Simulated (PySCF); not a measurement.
FSi, SMILES F[Si] (connectivity only; charge and spin as stated), charge +1, multiplicity 1. Coordinates come from a B3LYP-D3(BJ)/def2-TZVPD optimisation.

PySCF 2.14.0 with TDA-LC-ωPBE/def2-TZVPD puts the lowest singlet excitations at 7.50, 7.50, 9.22, 9.36, 9.36, 10.28 eV and the lowest triplet (TDA) at 4.29 eV.

### Question
What are the lowest singlet roots from EOM-CCSD/aug-cc-pVDZ in PySCF? (An estimate is asked for; the answer gives what the named calculation found.)

### Answer
7.44, 7.44, 9.54, 9.54, 9.62, 10.38 eV; triplets 4.67, 4.67, 8.64 eV. S1 differs by -0.06 eV (second minus first; roots are paired by order, and the bases may differ).
